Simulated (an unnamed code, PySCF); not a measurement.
Process, species as SMILES: [GeH3][c]1ccco1 [furan-2-ylgermane] + 5 C (CH4) + O (H2O) -> 2 C=C (C2H4) [ethene] + CC (C2H6) [ethane] + 2 CO (CH4O) [methanol] + [CH3][GeH3] [methylgermane]
Geometries: B3LYP-D3(BJ)/def2-TZVP minima from the unnamed code. Frequencies are from the unnamed code or PySCF. Unstable Hartree-Fock reference: [GeH3][c]1ccco1.

Wanted: bond separation energy (0 K, with B3LYP-D3(BJ) harmonic zero-point energies), in kJ/mol. Correlated levels leave the core frozen unless marked. Spin-orbit coupling is left out. The frozen core is the preceding noble-gas configuration, with the filled d and f shells of earlier blocks. No relativistic terms. CBS marks a two-point X^-3 extrapolation of the correlation energy; Hartree-Fock from the larger set. The bracket is a focal-point correction in the basis named.

RI-MP2/CBS(cc-pVTZ,cc-pVQZ)+[CCSD(T)-MP2]/cc-pVTZ (unnamed code) gives 212.0 kJ/mol.

Task: Another calculation gave 218.6 kJ/mol. Which level was it?
(A) HSE06/def2-TZVPD (unnamed code)
(B) BHLYP/def2-TZVPD (unnamed code)
(C) r2SCAN/def2-TZVPD (unnamed code)
(D) wB97X/def2-TZVPD (unnamed code)

Result: A, HSE06/def2-TZVPD (unnamed code). The others give 205.5 (wB97X), 233.9 (r2SCAN), 192.6 (BHLYP) kJ/mol.
